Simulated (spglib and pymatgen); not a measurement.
```cif
data_As4Mo2V2
_chemical_formula_sum 'V2 Mo2 As4'
_space_group_name_H-M_alt 'Pmc21'
_space_group_IT_number 26
_space_group_name_Hall 'P 2c -2'
_cell_length_a 3.37380
_cell_length_b 6.31711
_cell_length_c 5.96203
_cell_angle_alpha 90.000
_cell_angle_beta 90.000
_cell_angle_gamma 90.000
loop_
_atom_site_label
_atom_site_type_symbol
_atom_site_symmetry_multiplicity
_atom_site_Wyckoff_symbol
_atom_site_fract_x
_atom_site_fract_y
_atom_site_fract_z
_atom_site_occupancy
V1 V 2 a 0.00000 0.43379 0.00907 1
Mo1 Mo 2 b 0.50000 0.06457 0.99050 1
As1 As 2 b 0.50000 0.32686 0.30759 1
As2 As 2 a 0.00000 0.18411 0.69288 1
```

What layers does a cut along (110) meet, and what is the surface unit cell?

Surface mesh 5.962 Å × 7.162 Å, angle 90.0°, area 42.70 Å². The stacking repeats (up to a lateral shift) every 2.976 Å. Layers (atoms within 0.1 Å grouped), per mesh:

```json
[
 {"layer": "1", "height (Å)": "0.02", "atoms": "As2", "gap to next (Å)": "0.76"},
 {"layer": "2", "height (Å)": "0.78", "atoms": "V Mo", "gap to next (Å)": "0.39"},
 {"layer": "3", "height (Å)": "1.17", "atoms": "Mo V", "gap to next (Å)": "0.76"},
 {"layer": "4", "height (Å)": "1.93", "atoms": "As2", "gap to next (Å)": "1.06"}
]
```

Coordinates from mp-1216310 of the Materials Project (computed, not measured). Analysis: spglib and pymatgen, 0.01 Å.
